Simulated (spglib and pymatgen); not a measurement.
**Zr3Zn3N: a form to analyse**

Space group Fd-3m, origin choice 1 (No. 227); a = b = c = 12.089 Å, α = β = γ = 90.00°

| atom | site | symmetry | x | y | z |
|---|---|---|---|---|---|
| Zr | 48f | 2.mm | 0.0000 | 0.0000 | 0.3127 |
| Zn | 32e | .3m | 0.3303 | 0.3303 | 0.3303 |
| Zn | 16c | .-3m | 0.1250 | 0.1250 | 0.1250 |
| N | 16d | .-3m | 0.6250 | 0.6250 | 0.6250 |

Primitive lattice vectors (Å):
```
0.0000  6.0443  6.0443
6.0443  0.0000  6.0443
6.0443  6.0443  0.0000
```

Question: Give the reciprocal lattice vectors (with 2π) and the volume of the Brillouin zone.

Answer: rows in 1/Å:
```
-0.5198   0.5198   0.5198
 0.5198  -0.5198   0.5198
 0.5198   0.5198  -0.5198
```

Zone volume 0.5617 Å⁻³.

Question: Reduce the Γ-centred 8×8×8 Monkhorst–Pack mesh by symmetry and time reversal: how many points are left?

Answer: 29 of 512.

Question: Give a standard band path and its points in this reciprocal basis.

Answer: One answer among several that fit: the path of Hinuma et al. (seekpath, lattice type cF2): Γ–X, X–U, K–Γ, Γ–L, L–W, W–X.

| point | k1 | k2 | k3 |
|---|---|---|---|
| Γ | 0.0000 | 0.0000 | 0.0000 |
| X | 0.5000 | 0.0000 | 0.5000 |
| U | 0.6250 | 0.2500 | 0.6250 |
| K | 0.3750 | 0.3750 | 0.7500 |
| L | 0.5000 | 0.5000 | 0.5000 |
| W | 0.5000 | 0.2500 | 0.7500 |

Structure: Materials Project mp-722937, relaxed with DFT. Analysis: spglib and pymatgen, 0.01 Å.
